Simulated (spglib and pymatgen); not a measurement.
This cell was written in a non-standard basis with a shifted origin.

```
FeClO
1.0
    3.27690     3.84811    -8.17802
    3.27690     0.00000     8.17802
    0.00000    -3.84811     0.00000
Cl Fe O
4 4 4
Cartesian
  3.33182  -1.02102   1.86214
  3.33182   2.82709  -6.31588
  4.97027   0.90304  -3.36476
  1.69337   0.90304  -3.36476
  3.33182  -2.94507   6.53326
  4.97027   2.82709   0.14213
  3.33182   0.90304  -1.64476
  1.69337  -1.02102   0.14213
  3.33182  -1.02102  -1.13593
  3.33182  -1.02102   7.04209
  1.69337   0.90304  -0.36654
  4.97027   0.90304  -0.36654
```

Task: What is the symmetry of this crystal? Give space group, standard cell and sites.

Result: Orthorhombic, point group mmm, Pearson symbol oP6; the primitive cell holds 6 atoms. Sites, in one of the equivalent choices of origin:

Space group Pmmn, origin choice 1 (No. 59); a = 3.277 Å, b = 3.848 Å, c = 8.178 Å, α = 90.00°, β = 90.00°, γ = 90.00°

```tsv
atom	site	symmetry	x	y	z
Fe	2b	mm2	0.5000	0.0000	0.1092
Cl	2a	mm2	0.0000	0.0000	0.3196
O	2a	mm2	0.0000	0.0000	0.9530
```

Structure: Materials Project mp-540828, relaxed with DFT. Worked out with spglib and pymatgen to 0.01 Å.
